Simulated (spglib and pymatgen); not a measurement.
Space group P2₁/c (No. 14); a = 8.7645 Å, b = 5.4356 Å, c = 11.9388 Å, α = γ = 90.00°, β = 117.55°

| atom | site | symmetry | x | y | z |
|---|---|---|---|---|---|
| Tl | 4e | 1 | 0.1854 | 0.7595 | 0.2645 |
| Sn | 4e | 1 | 0.2711 | 0.2601 | 0.0428 |
| F | 4e | 1 | 0.7343 | 0.4237 | 0.0421 |
| F | 4e | 1 | 0.2918 | 0.4388 | 0.4128 |
| F | 4e | 1 | 0.5241 | 0.2910 | 0.1341 |
| F | 4e | 1 | 0.0178 | 0.2427 | 0.4500 |
| F | 4e | 1 | 0.2647 | 0.4515 | 0.1826 |
| F | 4e | 1 | 0.2823 | 0.9647 | 0.1426 |
| F | 4e | 1 | 0.0407 | 0.1069 | 0.2296 |

Q: Do the factor-group analysis of the Γ-point phonons.

A: Point group 2/m, 36 atoms in the primitive cell, 108 modes. Γ = 27Ag + 27Bg + 27Au + 27Bu. Acoustic: Au + 2Bu. IR active: 26Au + 25Bu. Raman active: 27Ag + 27Bg. Silent: none. (Labels as in phonopy's character tables, standard setting.)

Structure: Materials Project mp-17649, relaxed with DFT. Worked out with spglib and pymatgen to 0.01 Å.
